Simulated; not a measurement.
# Y2NOF MXene bilayer (AB) in a perpendicular field

Aim: how the Y2NOF MXene bilayer (AB) screens a field along its normal, and what the field does to its bands. A positive field points along +c.

Calculated with an electronic-structure code; plane-wave DFT, PBE-D4, built-in PAW, in the first sound run; inputs show where later runs differ.

## 1. Starting point

The cell holds 10 atoms: 2 F, 4 Y, 2 N and 2 O. Cell: a = 3.406 Å, b = 3.406 Å, c = 57.229 Å, α = 90.0°, β = 90.0°, γ = 120.0°. Regions: layer 1: Y2NOF MXene, 5 atoms (1 F, 2 Y, 1 N and 1 O); layer 2: Y2NOF MXene, 5 atoms (1 F, 2 Y, 1 N and 1 O). Vacuum lies along c.

As a file:

```xyz
10
Lattice="3.4063 0.0000 0.0000 -1.7031 2.9499 0.0000 0.0000 0.0000 57.2286" Properties=species:S:1:pos:R:3
F     0.0000    1.9666   22.0500
Y     1.7031    0.9833   23.2036
N     0.0000    0.0000   24.5477
Y     0.0000    1.9666   25.8917
O     1.7031    0.9833   27.2143
F     1.7031    0.9833   30.0143
Y     0.0000    0.0000   31.1679
N     0.0000    1.9666   32.5120
Y     1.7031    0.9833   33.8560
O     0.0000    0.0000   35.1786
```

## 2. Relaxation

The starting cell is a guess, so the in-plane lattice and the atoms are relaxed first, with the slab cut off from its images along the normal.

input.yaml

```yaml
crystal:
  lattice:
    - [3.40626, 0.0, 0.0]
    - [-1.70313, 2.9499076919, 0.0]
    - [0.0, 0.0, 57.228610299]
  atoms:
    - { symbol: F, position: [0.3333333333, 0.6666666667, 0.3852967927] }
    - { symbol: "Y", position: [0.6666666667, 0.3333333333, 0.4054550825] }
    - { symbol: "N", position: [0.0, 0.0, 0.4289401792] }
    - { symbol: "Y", position: [0.3333333333, 0.6666666667, 0.4524252758] }
    - { symbol: O, position: [0.6666666667, 0.3333333333, 0.4755367116] }
    - { symbol: F, position: [0.6666666667, 0.3333333333, 0.5244632884] }
    - { symbol: "Y", position: [0.0, 0.0, 0.5446215782] }
    - { symbol: "N", position: [0.3333333333, 0.6666666667, 0.5681066749] }
    - { symbol: "Y", position: [0.6666666667, 0.3333333333, 0.5915917716] }
    - { symbol: O, position: [0.0, 0.0, 0.6147032073] }
  periodic: [true, true, false]
kpoints:
  mp_grid: { grid: [12, 12, 1] }
hamiltonian:
  xc: pbe
  dispersion: d4
scf:
  occupations: { method: fermi_dirac, width: 0.05 }
  convergence: { dr2_threshold: 1.0e-09 }
relax:
  f_tol: 0.004
  max_steps: 90
  cell: {}
output:
  write_potential: true
  write_density: true
  volumetric_format: npy
```

Command:

```bash
dft run input.yaml --threads 4 --pin off --max-ram 6144MiB --backend cpu --events-out ev --progress --plain --runs-dir out
```

Numbers of over 12 decimals in the logs are rounded to 6 here.

The log of the run:

```text
Warning: relax.cell: scf.convergence.dr2_threshold = 1e-9 eV is looser than the 1.86939433671e-10 eV advised for a relaxation that steers and ends on the stress (1e-10 eV for each atom of the cell: 10, times the square of relax.cell.stress_2d_tol = 0.05 N/m over 23.1 Å (the atoms' height at the walk's start and 5 Å past either face), 2.162e-2 GPa, over a crystal's default 0.05). What an SCF threshold leaves in a stress goes as its square root, and in the free energy as the threshold itself, and one threshold admits the most on a small cell: [figures from the program's tests cut] Set scf.convergence.dr2_threshold to 1.86939433671e-10 eV or tighter. [rest of the remark cut]
Engine: dft, aarch64-unknown-linux-gnu
Pseudopotentials: kind: paw
Pseudopotential: F, paw, valence charge 7, recommended cutoff 420 eV (normal), F.paw
Pseudopotential: Y, paw, valence charge 11, recommended cutoff 420 eV (normal), Y.paw
Pseudopotential: N, paw, valence charge 5, recommended cutoff 420 eV (normal), N.paw
Pseudopotential: O, paw, valence charge 6, recommended cutoff 420 eV (normal), O.paw
Functional definition: PBE
  parameter kappa = 0.804
  parameter beta = 0.066725
  exchange = pbe_x(kappa = kappa, mu = beta*pi^2/3)
  correlation = pbe_c(beta = beta)
Crystal: 10 atoms, lattice volume = 575.042 Å³
Basis set: ecut = 420 eV, 11255 PW (Γ), exchange–correlation on 48×48×768 points (8 copies of the dense FFT grid, shifted against one another)
Bands: 50, of which v1, the nominal top of the filled ones, is band 40 counted from 1 (39 counted from 0)
Symmetry: 6 space group operations
Space group: P3m1 (ITA 156), of the structure as read, at distance tolerance 8.3e-5 Å
k-points: 19 of 144 (time reversal used)
Non-local potential: F, projectors of the file, l = 0: 2, l = 1: 2, l = 2: 1
Non-local potential: Y, projectors of the file, l = 0: 3, l = 1: 2, l = 2: 2, l = 3: 1
Non-local potential: N, projectors of the file, l = 0: 2, l = 1: 2, l = 2: 1
Non-local potential: O, projectors of the file, l = 0: 2, l = 1: 2, l = 2: 1
PAW form: soft (Blöchl's): semilocal exchange-correlation on the pseudo side does not see the compensation charge
PAW one-centre angular grid: F, 110 points (default); XC on 64 Gauss nodes
PAW one-centre angular grid: Y, 590 points (default); XC on 64 Gauss nodes
PAW one-centre angular grid: N, 110 points (default); XC on 64 Gauss nodes
PAW one-centre angular grid: O, 110 points (default); XC on 64 Gauss nodes
Initial density: superposition of atomic densities (neutral atoms: chi_scale 0, normalization atom), corrected by the library's trained network
Initial wavefunctions: pseudopotential atomic-orbital guess
Functional: x = pbe(κ = 0.804, μ = 0.219515), c = pbe(β = 0.066725)
SCF iter   1: F=—  HF=-18930.458232 eV  |F-HF|=—  |Δ(HF+E_count)|=         —  Δρ=6.77e-3  dr2=4.43e0  ethr=1.77e-3  ⟨swp⟩=19.5  Hψ=7019  notcnv=0  defer=22
preconditioner: auto → LDOS  [insulator: Δε(μ)=0.445 eV  Ē_g=14.843 eV  σ=0.050 eV  W_gap=0.97  n_scr=34 (ndim 8)  ℏωp=12.8 eV  f_vac=0.728  D(μ)=0.07/eV (n_scr^D=2)  ε∞_Penn≈1.7  β→1.0]
SCF iter   2: F=—  HF=-18946.238424 eV  |F-HF|=—  |Δ(HF+E_count)|=    1.58e1  Δρ=1.23e-1  dr2=3.20e3  ethr=1.77e-3  ⟨swp⟩=12.2  Hψ=3451  notcnv=0  defer=78  recentre
SCF iter   3: F=—  HF=-18930.402075 eV  |F-HF|=—  |Δ(HF+E_count)|=    1.58e1  Δρ=5.20e-3  dr2=3.80e0  ethr=1.77e-3  ⟨swp⟩=6.6  Hψ=2669  notcnv=0  defer=38
SCF iter   4: F=—  HF=-18930.381717 eV  |F-HF|=—  |Δ(HF+E_count)|=   2.04e-2  Δρ=5.10e-3  dr2=3.62e0  ethr=1.77e-3  ⟨swp⟩=3.2  Hψ=1273  notcnv=0  defer=38
SCF iter   5: F=—  HF=-18930.316997 eV  |F-HF|=—  |Δ(HF+E_count)|=   6.47e-2  Δρ=4.19e-3  dr2=3.05e0  ethr=1.77e-3  ⟨swp⟩=3.2  Hψ=1082  notcnv=0  defer=42
SCF iter   6: F=—  HF=-18930.257513 eV  |F-HF|=—  |Δ(HF+E_count)|=   5.95e-2  Δρ=2.96e-3  dr2=2.40e0  ethr=1.77e-3  ⟨swp⟩=4.0  Hψ=1283  notcnv=0  defer=49
SCF iter   7: F=—  HF=-18930.208013 eV  |F-HF|=—  |Δ(HF+E_count)|=   4.95e-2  Δρ=3.94e-3  dr2=2.55e0  ethr=1.77e-3  ⟨swp⟩=3.5  Hψ=1132  notcnv=0  defer=52
SCF iter   8: F=—  HF=-18930.188818 eV  |F-HF|=—  |Δ(HF+E_count)|=   1.92e-2  Δρ=2.91e-3  dr2=2.05e0  ethr=1.77e-3  ⟨swp⟩=2.8  Hψ=1228  notcnv=0  defer=51
SCF iter   9: F=—  HF=-18930.133199 eV  |F-HF|=—  |Δ(HF+E_count)|=   5.56e-2  Δρ=9.31e-4  dr2=2.04e-1  ethr=1.77e-3  ⟨swp⟩=1.8  Hψ=1076  notcnv=0  defer=52
SCF iter  10: F=—  HF=-18930.111331 eV  |F-HF|=—  |Δ(HF+E_count)|=   2.19e-2  Δρ=1.37e-3  dr2=9.40e-2  ethr=2.55e-4  ⟨swp⟩=5.7  Hψ=1621  notcnv=0  defer=61
SCF iter  11: F=—  HF=-18930.096621 eV  |F-HF|=—  |Δ(HF+E_count)|=   1.47e-2  Δρ=2.47e-3  dr2=1.22e0  ethr=1.17e-4  ⟨swp⟩=7.4  Hψ=2234  notcnv=0  defer=61  recentre
SCF iter  12: F=—  HF=-18930.174048 eV  |F-HF|=—  |Δ(HF+E_count)|=   7.74e-2  Δρ=1.03e-2  dr2=1.55e1  ethr=1.17e-4  ⟨swp⟩=4.2  Hψ=1546  notcnv=0  defer=59
SCF iter  13: F=—  HF=-18930.183075 eV  |F-HF|=—  |Δ(HF+E_count)|=   9.03e-3  Δρ=3.59e-3  dr2=2.20e0  ethr=1.17e-4  ⟨swp⟩=5.6  Hψ=1930  notcnv=0  defer=54
SCF iter  14: F=—  HF=-18930.121091 eV  |F-HF|=—  |Δ(HF+E_count)|=   6.20e-2  Δρ=3.37e-3  dr2=1.86e0  ethr=1.17e-4  ⟨swp⟩=3.1  Hψ=1279  notcnv=0  defer=49
SCF iter  15: F=—  HF=-18930.092540 eV  |F-HF|=—  |Δ(HF+E_count)|=   2.86e-2  Δρ=2.67e-3  dr2=1.12e0  ethr=1.17e-4  ⟨swp⟩=2.9  Hψ=1039  notcnv=0  defer=50
SCF iter  16: F=—  HF=-18930.089871 eV  |F-HF|=—  |Δ(HF+E_count)|=   2.67e-3  Δρ=2.49e-3  dr2=9.50e-1  ethr=1.17e-4  ⟨swp⟩=1.4  Hψ=936  notcnv=0  defer=49
SCF iter  17: F=—  HF=-18930.079778 eV  |F-HF|=—  |Δ(HF+E_count)|=   1.01e-2  Δρ=7.55e-4  dr2=7.19e-2  ethr=1.17e-4  ⟨swp⟩=1.8  Hψ=940  notcnv=0  defer=49
SCF iter  18: F=—  HF=-18930.081085 eV  |F-HF|=—  |Δ(HF+E_count)|=   1.31e-3  Δρ=1.13e-3  dr2=1.97e-1  ethr=8.99e-5  ⟨swp⟩=2.6  Hψ=1183  notcnv=0  defer=49  recentre
SCF iter  19: F=—  HF=-18930.079492 eV  |F-HF|=—  |Δ(HF+E_count)|=   1.59e-3  Δρ=1.24e-4  dr2=2.85e-3  ethr=8.99e-5  ⟨swp⟩=1.6  Hψ=925  notcnv=0  defer=48
SCF iter  20: F=—  HF=-18930.079509 eV  |F-HF|=—  |Δ(HF+E_count)|=   1.74e-5  Δρ=1.59e-4  dr2=3.25e-3  ethr=3.56e-6  ⟨swp⟩=1.7  Hψ=1018  notcnv=0  defer=48
SCF iter  21: F=—  HF=-18930.079501 eV  |F-HF|=—  |Δ(HF+E_count)|=   8.09e-6  Δρ=1.09e-4  dr2=1.95e-3  ethr=3.56e-6  ⟨swp⟩=1.1  Hψ=891  notcnv=0  defer=48
SCF iter  22: F=—  HF=-18930.079500 eV  |F-HF|=—  |Δ(HF+E_count)|=   1.09e-6  Δρ=1.62e-5  dr2=1.81e-5  ethr=2.44e-6  ⟨swp⟩=1.0  Hψ=889  notcnv=0  defer=48
SCF iter  23: F=—  HF=-18930.079569 eV  |F-HF|=—  |Δ(HF+E_count)|=   6.86e-5  Δρ=1.25e-5  dr2=1.65e-5  ethr=2.27e-8  ⟨swp⟩=2.6  Hψ=1467  notcnv=0  defer=48
[...]
relax step  10: F+E_penalty+E_count = -18933.85675278 eV  Δ(F+E_penalty+E_count) = +4.444e-4 eV  max|allowed force component| = 1.933e-3 eV/Å  Δτ_max = 0.0043 Å  P = +0.050 N/m  Ω = 611.122 Å³  energy of the carried Pulay correction = -1.124e-3 eV  fix = [c, alpha, beta]  reactions: c +0.000 N/m  (9 SCF iters, accepted)
relax step  11: F+E_penalty+E_count = -18933.85666556 eV  Δ(F+E_penalty+E_count) = +8.723e-5 eV  max|allowed force component| = 1.065e-4 eV/Å  Δτ_max = 0.0006 Å  P = +0.002 N/m  Ω = 611.261 Å³  energy of the carried Pulay correction = -1.216e-3 eV  fix = [c, alpha, beta]  reactions: c +0.000 N/m  (6 SCF iters, accepted)
iter 1 solved again at ethr=1.09e-7 eV; its pass at ethr=3.10e-3 eV (dr2=8.75e-5 eV) is discarded
SCF iter   1: F=—  HF=-18933.856971 eV  |F-HF|=—  |Δ(HF+E_count)|=         —  Δρ=2.14e-5  dr2=1.84e-7  ethr=1.09e-7  ⟨swp⟩=7.3  Hψ=11161  notcnv=0
preconditioner: auto → Resta (q_TF=auto, 1.944 Å⁻¹)  ε∞=1.6  [insulator: Δε(μ)=3.046 eV  Ē_g=15.990 eV  σ=0.050 eV  W_gap=1.00  n_scr=34 (ndim 8)  ℏωp=12.7 eV  f_vac=0.735  D(μ)=0.00/eV (n_scr^D=0)  ε∞_Penn≈1.6  vacuum switching on, ρ_ref=1.9e-2 e/Å³]
SCF iter   2: F=—  HF=-18933.857635 eV  |F-HF|=—  |Δ(HF+E_count)|=   6.65e-4  Δρ=1.06e-5  dr2=9.45e-8  ethr=2.30e-10  ⟨swp⟩=4.4  Hψ=2801  notcnv=0
SCF iter   3: F=—  HF=-18933.857729 eV  |F-HF|=—  |Δ(HF+E_count)|=   9.35e-5  Δρ=5.67e-6  dr2=2.07e-8  ethr=1.18e-10  ⟨swp⟩=2.8  Hψ=1667  notcnv=0
SCF iter   4: F=—  HF=-18933.857792 eV  |F-HF|=—  |Δ(HF+E_count)|=   6.32e-5  Δρ=1.04e-6  dr2=5.60e-9  ethr=2.59e-11  ⟨swp⟩=3.8  Hψ=1990  notcnv=0  defer=2
iter 5 met the thresholds in force, and the SCF goes on: an eigenvalue changes by 2.71 meV, over its tolerance of 1.09 meV (output.eigenvalues, Limitations)
SCF iter   5: F=-18933.857796 eV  HF=-18933.857795 eV  |F-HF|=6.73e-7  |Δ(HF+E_count)|=   2.82e-6  Δρ=2.57e-7  dr2=1.74e-10  ethr=1.25e-12  ⟨swp⟩=20.9  Hψ=9238  notcnv=0
iter 6 met the thresholds in force, and the SCF goes on: an eigenvalue changes by 6.15 meV, over its tolerance of 1.03 meV (output.eigenvalues, Limitations)
SCF iter   6: F=-18933.857796 eV  HF=-18933.857795 eV  |F-HF|=7.59e-8  |Δ(HF+E_count)|=   5.97e-7  Δρ=8.16e-8  dr2=2.09e-11  ethr=1.00e-12  ⟨swp⟩=11.5  Hψ=6679  notcnv=0
Mixer restart at iter 6: flushing history
SCF iter   7: F=-18933.857796 eV  HF=-18933.857796 eV  |F-HF|=8.73e-11  |Δ(HF+E_count)|=   7.63e-8  Δρ=8.69e-8  dr2=7.51e-11  ethr=1.00e-12  ⟨swp⟩=11.0  Hψ=6215  notcnv=0
SCF 12 converged in 7 iterations: F = -18933.857796 eV  dr2 = 7.51e-11
relax step  12: F+E_penalty+E_count = -18933.85779551 eV  Δ(F+E_penalty+E_count) = -1.130e-3 eV  max|allowed force component| = 1.459e-4 eV/Å  Δτ_max = 0.0000 Å  P = +0.011 N/m  Ω = 611.261 Å³  fix = [c, alpha, beta]  reactions: c +0.000 N/m  stress off target by 1.14e-2 N/m on what of the cell is left free  SCF on the basis re-selected at this cell (its energy is not comparable with the rows above)  (7 SCF iters)
basis re-selected at this cell: Δ(F+E_penalty+E_count) = -1.130e-3 eV, ΔP = +0.009 N/m vs the last step (what re-selecting the basis moved, of the pressure what is left beyond the Pulay correction that the steps carried, after the strain that the cell walked since its last selection, with what the two solves' SCF thresholds leave and, on support functions, any second-order correction that the steps lacked; it is no m [...]
WARN: The output density's exchange-correlation potential varies sharply where the density is thin. Do not read a vacuum level from v_tot or v_xc, or from such a field of the output density. On a cell that repeats whose density bears no net charge and no dipole along the vacuum's axis use v_es (v_loc + v_h of the components); under efield.dipole_correction with no amplitude use v_es + v_field, which holds any externa [...]
SCF converged after 7 iterations
an eigenvalue changed by more than its tolerance at an iteration that met the thresholds in force, so the SCF went on 2 times, its first undamped step at iteration 6: the last check found none over its tolerance
Free energy (F): -18933.857796 eV
Harris-Foulkes:  -18933.857796 eV  (|F-HF|=8.73e-11)
Internal energy: -18933.857796 eV  (E = F + TS)
E sigma→0 (E₀):  -18933.857796 eV
Fermi energy:    -4.218472 eV
--- Per-component energies (eV) ---
  E_band       = -1569.063249
  E_kinetic    = 2254.149035
  E_local      = -507981.007189  (includes V_loc(G=0)·N_el)
  E_nonlocal   = 531.742747
  E_hartree    = 252716.583611
  E_xc         = -1129.696933
  E_vxc        = -1353.596503  (∫ρ·V_xc dr)
  E_paw        = -12272.186922  (= ΣΔE_a)
  E_vpaw       = -453.528427  (= ΣTr[D̂ρ^β])
  E_aug_tail   = 0.009264  (compensation charges beyond the density's cutoff)
  E_ewald      = 246948.308109
  E_disp       = -1.759517  (pairwise vdW)
  E_smearing   = -0.000000  (= −TS)
  E_closure    = 0.000000  (closes the sum)
  Σ components = -18933.857796   (vs F -18933.857796, Δ=0.00e0)
--- Forces (eV/Å), atoms counted from 1 ---
  atom   1  F      0.00000000     0.00000000     0.00001502
  atom   2  Y      0.00000000    -0.00000000     0.00014605
  atom   3  N      0.00000000     0.00000000    -0.00000569
  atom   4  Y      0.00000000    -0.00000000    -0.00004279
  atom   5  O      0.00000000     0.00000000    -0.00002208
  atom   6  F      0.00000000     0.00000000    -0.00000482
  atom   7  Y      0.00000000    -0.00000000     0.00001732
  atom   8  N      0.00000000     0.00000000    -0.00000919
  atom   9  Y     -0.00000000    -0.00000000    -0.00005244
  atom  10  O      0.00000000     0.00000000    -0.00004017
  max |Σ_I F_I| component: 1.22e-6 eV/Å
--- 2D stress c σ (N/m, compression-positive) ---
        0.011362       0.000000       0.000000
        0.000000       0.011362      -0.000000
        0.000000      -0.000000       0.000000
  P = ½ c Tr σ = 0.0114 N/m
--- Band table (eV; the first three rows and the last of 19) ---
  k-point 0: bands = [... 36 lower, -6.6535, -6.2413, -5.8068, -5.8068, -2.5132 (-2.5132°), -1.7725 (-1.7725°), -1.6121 (-1.6121°), -1.6121 (-1.6121°), ... 6 higher]
  k-point 1: bands = [... 36 lower, -6.6720, -6.2264, -5.8968, -5.8255, -2.3987 (-2.3987°), -1.7142 (-1.7142°), -1.6529 (-1.6529°), -1.5282 (-1.5282°), ... 6 higher]
  k-point 2: bands = [... 36 lower, -6.7142, -6.3794, -5.9004, -5.8683, -2.3603 (-2.3603°), -1.6512 (-1.6512°), -1.5865 (-1.5865°), -1.3515 (-1.3515°), ... 6 higher]
  k-point 18: bands = [... 36 lower, -6.6215, -6.6095, -6.2014, -5.7773, -1.8393, -1.5814, -1.3790, -0.9934, ... 6 higher]
  ° read free of the cell's end (the report's vacuum.weakly_bound_levels)
  °? not known for the slab's own: over its row's bound_up_to_ev there, or no deeper under its free states than its continued_xc_part_ev in size
--- Relaxed structure (10 steps of the walk, 10 accepted, 2 SCFs on fresh bases) ---
  F+E_penalty+E_count = -18933.85779551 eV   max|allowed force component| = 1.459e-4 eV/Å   (the final SCF, on the basis selected at the relaxed cell)
  cell:  # Å, volume = 611.2607 Å³
    - [3.511893, 7.818443487511074e-18, 0]
    - [-1.755947, 3.041389, 0]
    - [0, 0, 57.228610299]
  atoms:
    - { symbol: F, position: [0.333333, 0.666667, 0.386231] }
    - { symbol: Y, position: [0.666667, 0.333333, 0.407496] }
    - { symbol: N, position: [-1.776356839519698e-17, -2.220446049258287e-17, 0.426844] }
    - { symbol: Y, position: [0.333333, 0.666667, 0.456983] }
    - { symbol: O, position: [0.666667, 0.333333, 0.469555] }
    - { symbol: F, position: [0.666667, 0.333333, 0.525680] }
    - { symbol: Y, position: [-1.776356839519811e-17, -2.220446049258391e-17, 0.546852] }
    - { symbol: N, position: [0.333333, 0.666667, 0.566197] }
    - { symbol: Y, position: [0.666667, 0.333333, 0.596349] }
    - { symbol: O, position: [-1.7763568395198122e-17, -2.2204460492583926e-17, 0.608955] }
```

Wall time 4.5 min (4 threads of Arm Neoverse V1, shared host); peak memory 1.3 GiB.

Relaxation path:

```
step  energy less that of the first step (eV)  largest force component (eV/Å)  volume (Å³)
   1                                   0.0000                          6.5382       575.04
   2                                  -2.7951                          2.5239       579.21
   3                                  -3.6889                          0.3701       593.74
   4                                  -3.7140                          0.4177       614.23
   5                                  -3.7419                          0.1228       608.93
   6                                  -3.7419                          0.1015       609.76
   7                                  -3.7429                          0.0127       609.47
   8                                  -3.7429                          0.0027       609.41
  9*                                  -3.7776                          0.0035       609.41
  10                                  -3.7772                          0.0019       611.12
  11                                  -3.7771                          0.0001       611.26
 12*                                  -3.7782                          0.0001       611.26
```

Relaxation steps marked * repeat the geometry before them on a plane-wave basis chosen anew for their cell, so energy and pressure can jump there.

The run keeps the 6 symmetry operations that it works with, so distortions that break them were not tested.

```
cell as run  before  after  change
      a (Å)   3.406  3.512  +3.1 %
      b (Å)   3.406  3.512  +3.1 %
```

The atoms that moved most (Å, along periodic axes as changes of fractional coordinates times the final cell, across vacuum about the mean position):

```
atom     dx     dy      dz  length
  O5  0.000  0.000  -0.342   0.342
 O10  0.000  0.000  -0.329   0.329
  Y9  0.000  0.000   0.272   0.272
  Y4  0.000  0.000   0.261   0.261
  Y7  0.000  0.000   0.128   0.128
  N3  0.000  0.000  -0.120   0.120
  Y2  0.000  0.000   0.117   0.117
  N8  0.000  0.000  -0.109   0.109
```

The relaxed structure:

```xyz
10
Lattice="3.5119 0.0000 0.0000 -1.7559 3.0414 0.0000 0.0000 0.0000 57.2286" Properties=species:S:1:pos:R:3
F     0.0000    2.0276   22.1034
Y     1.7559    1.0138   23.3204
N     0.0000    0.0000   24.4277
Y     0.0000    2.0276   26.1525
O     1.7559    1.0138   26.8720
F     1.7559    1.0138   30.0839
Y     0.0000    0.0000   31.2956
N     0.0000    2.0276   32.4027
Y     1.7559    1.0138   34.1282
O     0.0000    0.0000   34.8497
```

Numbers from this step:

* gap on the k-mesh: 3.046 eV

The lattice constant a goes from 3.406 to 3.512 Å.

(Continued in part 2 of 5.)

[Logs are printed without paths, hosts, clocks, repeated set-up lines and the standing remarks that a program may print on its own settings, such as how far it seeks lower states.]

[Hosts, paths, dates, database ids (printed as entryN), source tags and the programs' standing remarks are cut or masked in the printed files.]

[Maps of the electrostatic potential energy from the program leave out the sawtooth potential of an applied field or a dipole correction, so their vacuum need not be flat; planar profiles and work functions include it.]
